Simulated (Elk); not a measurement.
# CrIn4: moments or none

Wanted: the moments of CrIn4 and the energy gained by spin polarisation.

Calculated with Elk 11.2.3 (patched build); LDA (Perdew-Wang); all-electron APW+lo, Dirac cores, scalar-relativistic bands.

## 1. Starting point

The structure is cubic, space group Im-3m (No. 229). The conventional cell has a = 6.018 Å, b = 6.018 Å, c = 6.018 Å, α = 90.00°, β = 90.00°, γ = 90.00°. Nearest to Cr lie 8 In at 2.61 Å. Nearest to In lie 2 Cr at 2.61 Å. invented: MnGa4 (Im-3m) with In for Ga, Cr for Mn. Farther neighbours are not listed.

The cell is a made-up one and need not be a known phase.

The settings of this session are not all sound (see the inputs), so it shows what such settings give, not the properties of the crystal.

## 2. Run 1 (ferro +)

Parallel moments need no larger cell; this start tests for a ferromagnetic state only.

Moments are seeded by fields in the spheres (the last three columns under atoms), set against the wanted direction and reduced each loop.

The input, elk.in:

```
tasks
  0

xctype
  3

rgkmax
  7.0

nempty
  5

swidth
  0.0005

reducebf
  0.5

epsengy
  1e-05

maxscl
  100

lmaxi
  2

spinpol
  .true.

sppath
  './'

avec
  -5.68571347747 5.68571347747 5.68571347747
  5.68571347747 -5.68571347747 5.68571347747
  5.68571347747 5.68571347747 -5.68571347747

atoms
  2
  'Cr.in'
  1
  0.0000000000 0.0000000000 0.0000000000   0.000000 0.000000 -0.075000
  'In.in'
  4
  0.0000000000 0.0000000000 0.5000000000   0.000000 0.000000 0.000000
  0.0000000000 0.5000000000 0.0000000000   0.000000 0.000000 0.000000
  0.5000000000 0.0000000000 0.0000000000   0.000000 0.000000 0.000000
  0.5000000000 0.5000000000 0.5000000000   0.000000 0.000000 0.000000

ngridk
  4 4 4
```

Launch:

```
$ OMP_NUM_THREADS=2 elk
```

Numbers of over 12 decimals in the logs are rounded to 6 here.

What it wrote:

```text
Warning(init1): few empty states an atom for a second variation :    5.000000000
 they are its basis, with spin, DFT+U, afieldc (12 by default), in Hartree-Fock and RDMFT; 30 and more for pressures
Info(gndstate): no moment of its own; a second start begins; STATE.OUT holds the state before
Info(gndstate): the second start gave no lower state; one of another order, or behind a
 stronger field, isn't excluded
Warning(gndstate): core states of species 2 leak from the muffin-tin :   0.1877726946E-03

--- INFO.OUT ---
┌─────────────────────────┐
│ Elk code version 11.2.3 │
└─────────────────────────┘

All units are atomic (Hartree, Bohr, etc.)

┌─────────────────────────────────────────────────┐
│ Ground-state run starting from atomic densities │
└─────────────────────────────────────────────────┘

Lattice vectors :
  -5.685713477       5.685713477       5.685713477
   5.685713477      -5.685713477       5.685713477
   5.685713477       5.685713477      -5.685713477

Reciprocal lattice vectors :
  0.7549895224E-17  0.5525415000      0.5525415000
  0.5525415000      0.7549895224E-17  0.5525415000
  0.5525415000      0.5525415000      0.7549895224E-17

Unit cell volume      :    735.2159197
Brillouin zone volume :   0.3373841708

Muffin-tin inner radius fraction :   0.1000000000E-01

Nuclei treated as point charges

Species : 1 (Cr)
 parameters loaded from : Cr.in
 name : chromium
 nuclear charge    :   -24.00000000
 electronic charge :    24.00000000
 atomic mass :    94783.09202
 muffin-tin radius :    2.339506709
 number of radial points in muffin-tin :    497
 inner part over the whole radius :   0.9932662019E-02
 number on inner part of muffin-tin    :    350
 approximate nuclear radius :   0.6987106690E-04
 number of mesh points to nuclear radius :    165
 atomic positions (lattice), magnetic fields (Cartesian) :
  1 :   0.00000000  0.00000000  0.00000000    0.00000000  0.00000000 -0.07500000

Species : 2 (In)
 parameters loaded from : In.in
 name : indium
 nuclear charge    :   -49.00000000
 electronic charge :    49.00000000
 atomic mass :    209300.4102
 muffin-tin radius :    2.534465601
 number of radial points in muffin-tin :    597
 inner part over the whole radius :   0.9882925111E-02
 number on inner part of muffin-tin    :    425
 approximate nuclear radius :   0.8768807633E-04
 number of mesh points to nuclear radius :    214
 atomic positions (lattice), magnetic fields (Cartesian) :
  1 :   0.00000000  0.00000000  0.50000000    0.00000000  0.00000000  0.00000000
  2 :   0.00000000  0.50000000  0.00000000    0.00000000  0.00000000  0.00000000
  3 :   0.50000000  0.00000000  0.00000000    0.00000000  0.00000000  0.00000000
  4 :   0.50000000  0.50000000  0.50000000    0.00000000  0.00000000  0.00000000

Total number of atoms per unit cell :    5
Total muffin-tin volume :    326.4136662
 ratio of muffin-tin to unit cell volume :   0.4439698019

Spin treatment :
 spin-polarised
 global magnetic field (Cartesian) :    0.000000000       0.000000000       0.000000000
 collinear magnetisation in z-direction

Number of Bravais lattice symmetries :   48
Number of crystal symmetries         :   48
Crystal has inversion symmetry
Real symmetric eigensolver will be used

k-point grid :      4     4     4
k-point offset :    0.000000000       0.000000000       0.000000000
k-point set is reduced with full crystal symmetry group
Total number of k-points :        8

Muffin-tin radius times maximum |G+k| :    7.000000000
 using average radius
Maximum |G+k| for APW functions       :    2.805078513
Maximum (1/2)|G+k|²                   :    3.934232732
Maximum |G| for potential and density :    12.00000000
Constant for pseudocharge density :    8
 order of it for each species :   15  15
 order of it for pair densities of each species (exact exchange by exxq0 0: 15) :    8  10
Radial integration step length :    1

G-vector grid sizes :     40    40    40
Number of G-vectors :    21457

Maximum angular momentum used for
 APW functions            :    8
 outer part of muffin-tin :    6
 inner part of muffin-tin :    2

Total nuclear charge    :   -220.0000000
Total core charge       :    130.0000000
Total valence charge    :    90.00000000
Total excess charge     :    0.000000000
Total electronic charge :    220.0000000

Effective Wigner radius, rₛ :   0.9274728473

Number of empty states         :     25
Total number of valence states :    142
Total number of core states    :    130

Third-order local-orbitals added for an l without core states : T
Total number of local-orbitals :     91

Exchange-correlation functional :      3     0     0
 Perdew-Wang/Ceperley-Alder, Phys. Rev. B 45, 13244 (1992)
 gradient requirement :    0
 local density approximation (LDA)

Smearing type :    3
 Fermi-Dirac
Smearing width :   0.5000000000E-03
Effective electronic temperature (K) :    157.8875124

Mixing type :    3
 Broyden mixing, J. Phys. A: Math. Gen. 17, L317 (1984)

Kohn-Sham potential initialised from atomic data

┌──────────────────────────────┐
│ Self-consistent loop started │
└──────────────────────────────┘

┌─────────────────┐
│ Loop number : 1 │
└─────────────────┘

Energies :
 Fermi                       :     0.135719
 sum of occupied eigenvalues :     -14776.281775614
 electron kinetic            :      25744.172084366
 core electron kinetic       :      24805.502290286
 Coulomb                     :     -49640.639484581
 Coulomb potential           :     -39638.003124009
 nuclear-nuclear             :     -2654.3421269915
 electron-nuclear            :     -54401.766706023
 Hartree                     :      7415.4693484336
 Madelung                    :     -29821.637922577
 xc potential                :     -882.41206041942
 xc effective B-field        :    -0.17021457345650E-01
 external B-field            :      0.000000
 exchange                    :     -644.74238395955
 correlation                 :     -20.748251767944
 electron entropic           :    -0.11359896391170E-04
 total energy                :     -24561.958047303
 (external B-field energy excluded from total)

Density of states at Fermi energy :    8.404859682
 (states/Hartree/unit cell)

Estimated indirect band gap :   0.4258517532E-02
 from k-point 4 to k-point 5
Estimated direct band gap   :   0.1131818334E-01
 at k-point 6

Charges :
 core                        :    130.0000000
 valence                     :    90.00000000
 interstitial                :    7.775077858
 muffin-tins (core leakage)
  species : 1 (Cr)
   atom 1                    :    22.77673309     ( -0.3553534762E-05)
  species : 2 (In)
   atom 1                    :    47.36204726     (  0.1972205431E-03)
[...]
species : 2 (In)
   atom 1                    :  -0.1082118562
   atom 2                    :  -0.1082118562
   atom 3                    :  -0.1082118562
   atom 4                    :  -0.1082118562
 total in muffin-tins        :   0.4765780094
 total moment                :   0.9365479917E-01

┌─────────────────┐
│ Loop number : 2 │
└─────────────────┘

Energies :
 Fermi                       :     0.136383
 sum of occupied eigenvalues :     -14776.273605104
 electron kinetic            :      25744.234962079
 core electron kinetic       :      24805.423822993
 Coulomb                     :     -49640.889579320
 Coulomb potential           :     -39637.921558316
 nuclear-nuclear             :     -2654.3421269915
 electron-nuclear            :     -54402.349677728
 Hartree                     :      7415.8022253988
 Madelung                    :     -29821.928800162
 xc potential                :     -882.54877720696
 xc effective B-field        :    -0.17000636639995E-01
 external B-field            :      0.000000
 exchange                    :     -644.75901850862
 correlation                 :     -20.748714232959
 electron entropic           :    -0.11721527409437E-04
 total energy                :     -24562.162361705
 (external B-field energy excluded from total)

Density of states at Fermi energy :    8.730951101
 (states/Hartree/unit cell)

Estimated indirect band gap :   0.4218538824E-02
 from k-point 4 to k-point 5
Estimated direct band gap   :   0.1116207789E-01
 at k-point 6

Charges :
 core                        :    130.0000000
 valence                     :    90.00000000
 interstitial                :    7.769194597
 muffin-tins (core leakage)
  species : 1 (Cr)
   atom 1                    :    22.78480985     ( -0.3553534709E-05)
  species : 2 (In)
   atom 1                    :    47.36149889     (  0.1970529614E-03)
   atom 2                    :    47.36149889     (  0.1970529614E-03)
   atom 3                    :    47.36149889     (  0.1970529614E-03)
   atom 4                    :    47.36149889     (  0.1970529614E-03)
 total in muffin-tins        :    212.2308054
 total calculated charge     :    219.9984622
 total charge                :    220.0000000
 error                       :   0.1537814720E-02

Moments :
 interstitial                :  -0.3828831632
 muffin-tins
  species : 1 (Cr)
   atom 1                    :   0.9087488872
  species : 2 (In)
   atom 1                    :  -0.1080526212
   atom 2                    :  -0.1080526212
   atom 3                    :  -0.1080526212
   atom 4                    :  -0.1080526212
 total in muffin-tins        :   0.4765384025
 total moment                :   0.9365523922E-01

RMS change in Kohn-Sham potential (target) :   0.1835645496     (  0.1000000000E-05)
Absolute change in total energy (target)   :   0.2043144020     (  0.1000000000E-04)

[... loops 3 to 57 left out ...]

┌──────────────────┐
│ Loop number : 58 │
└──────────────────┘

Energies :
 Fermi                       :     0.214767
 sum of occupied eigenvalues :     -14762.852577151
 electron kinetic            :      25755.403563907
 core electron kinetic       :      24807.131464460
 Coulomb                     :     -49650.507441467
 Coulomb potential           :     -39635.105582489
 nuclear-nuclear             :     -2654.3421269915
 electron-nuclear            :     -54424.328387217
 Hartree                     :      7428.1630727409
 Madelung                    :     -29832.954650223
 xc potential                :     -883.15055856990
 xc effective B-field        :    -0.19448542861885E-11
 external B-field            :      0.000000
 exchange                    :     -645.32605451586
 correlation                 :     -20.764741880083
 electron entropic           :    -0.70466859969961E-04
 total energy                :     -24561.194744423
 (external B-field energy excluded from total)

Density of states at Fermi energy :    60.65228519
 (states/Hartree/unit cell)

Estimated indirect band gap :   0.1666222412E-01
 from k-point 5 to k-point 1
Estimated direct band gap   :   0.2476541310E-01
 at k-point 1

Charges :
 core                        :    130.0000000
 valence                     :    90.00000000
 interstitial                :    7.675309766
 muffin-tins (core leakage)
  species : 1 (Cr)
   atom 1                    :    22.79711397     ( -0.3553537637E-05)
  species : 2 (In)
   atom 1                    :    47.38189407     (  0.1877726939E-03)
   atom 2                    :    47.38189407     (  0.1877726939E-03)
   atom 3                    :    47.38189407     (  0.1877726939E-03)
   atom 4                    :    47.38189407     (  0.1877726939E-03)
 total in muffin-tins        :    212.3246902
 total calculated charge     :    219.9985597
 total charge                :    220.0000000
 error                       :   0.1440289881E-02

Moments :
 interstitial                :   0.5623342035E-07
 muffin-tins
  species : 1 (Cr)
   atom 1                    :   0.1020099240E-04
  species : 2 (In)
   atom 1                    :  -0.3545925050E-06
   atom 2                    :  -0.3545925050E-06
   atom 3                    :  -0.3545925050E-06
   atom 4                    :  -0.3545925050E-06
 total in muffin-tins        :   0.8782622383E-05
 total moment                :   0.8838855803E-05

RMS change in Kohn-Sham potential (target) :   0.2808089107E-07 (  0.1000000000E-05)
Absolute change in total energy (target)   :   0.1726391929E-05 (  0.1000000000E-04)

Convergence targets achieved

┌──────────────────┐
│ Loop number : 59 │
└──────────────────┘

Energies :
 Fermi                       :     0.214767
 sum of occupied eigenvalues :     -14762.852577137
 electron kinetic            :      25755.403563944
 core electron kinetic       :      24807.131464464
 Coulomb                     :     -49650.507441506
 Coulomb potential           :     -39635.105582457
 nuclear-nuclear             :     -2654.3421269915
 electron-nuclear            :     -54424.328387330
 Hartree                     :      7428.1630728155
 Madelung                    :     -29832.954650277
 xc potential                :     -883.15055862507
 xc effective B-field        :    -0.19417523458344E-11
 external B-field            :      0.000000
 exchange                    :     -645.32605452112
 correlation                 :     -20.764741880285
 electron entropic           :    -0.70466860002067E-04
 total energy                :     -24561.194744430
 (external B-field energy excluded from total)

Density of states at Fermi energy :    60.65228520
 (states/Hartree/unit cell)

Estimated indirect band gap :   0.1666222436E-01
 from k-point 5 to k-point 1
Estimated direct band gap   :   0.2476541333E-01
 at k-point 1

Charges :
 core                        :    130.0000000
 valence                     :    90.00000000
 interstitial                :    7.675309762
 muffin-tins (core leakage)
  species : 1 (Cr)
   atom 1                    :    22.79711398     ( -0.3553536798E-05)
  species : 2 (In)
   atom 1                    :    47.38189406     (  0.1877726946E-03)
   atom 2                    :    47.38189406     (  0.1877726946E-03)
   atom 3                    :    47.38189406     (  0.1877726946E-03)
   atom 4                    :    47.38189406     (  0.1877726946E-03)
 total in muffin-tins        :    212.3246902
 total calculated charge     :    219.9985597
 total charge                :    220.0000000
 error                       :   0.1440289886E-02

Moments :
 interstitial                :   0.5172547336E-07
 muffin-tins
  species : 1 (Cr)
   atom 1                    :   0.1019068710E-04
  species : 2 (In)
   atom 1                    :  -0.3542920211E-06
   atom 2                    :  -0.3542920211E-06
   atom 3                    :  -0.3542920211E-06
   atom 4                    :  -0.3542920211E-06
 total in muffin-tins        :   0.8773519014E-05
 total moment                :   0.8825244487E-05

┌──────────────────────────────┐
│ Self-consistent loop stopped │
└──────────────────────────────┘

Warning : core states of species 2 leak from the muffin-tin :   0.1877726946E-03

Wrote STATE.OUT
```

Wall time 2.7 min (2 threads of Arm Neoverse V1, shared host); peak memory 0.21 GiB.

The moments died away, and this build then starts once more from a stronger push, within the same count of loops. That gave no lower state.

The spin moment in the muffin-tin sphere vanishes on all atoms.

Numbers from this step:

```yaml
final_state: non-magnetic
```

After 59 cycles the seed has died away: no moment is left.

(Continued in part 2 of 3.)

[Logs and program files are shortened in this print: banners, set-up blocks, solver, clock and traceback lines can be left out without a mark of their own.]

[Logs are printed without paths, hosts, clocks, repeated set-up lines and the standing remarks that a program may print on its own settings, such as how far it seeks lower states.]

[Hosts, paths, dates, database ids (printed as entryN), source tags and the programs' standing remarks are cut or masked in the printed files.]

[Where a cell is said to come from a database of computed structures, the database is the Materials Project.]
